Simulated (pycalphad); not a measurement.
**Phase fractions of Sn-19.84Zn (wt.%)**

Computed with pycalphad from the COST 507 light-alloy database (1999), at 1 atm. The database dates from 1999; later assessments differ in places, in temperatures and in the compounds included. Phase fractions are per mole of atoms.

```tsv
T (K)	liquid	hcp (Zn)	bct (Sn)
575	1.000	-	-
550	?	?	-
525	0.908	0.092	-
500	?	?	-
475	0.802	0.198	-
450	-	0.306	0.694
425	-	0.307	0.693
400	-	0.307	0.693
375	-	0.308	0.692
350	-	0.308	0.692
325	-	0.309	0.691
300	-	0.309	0.691
```

Q: What belongs in the gaps?

A: 
- 550, liquid: 0.991
- 550, hcp (Zn): 0.009
- 500, liquid: 0.847
- 500, hcp (Zn): 0.153
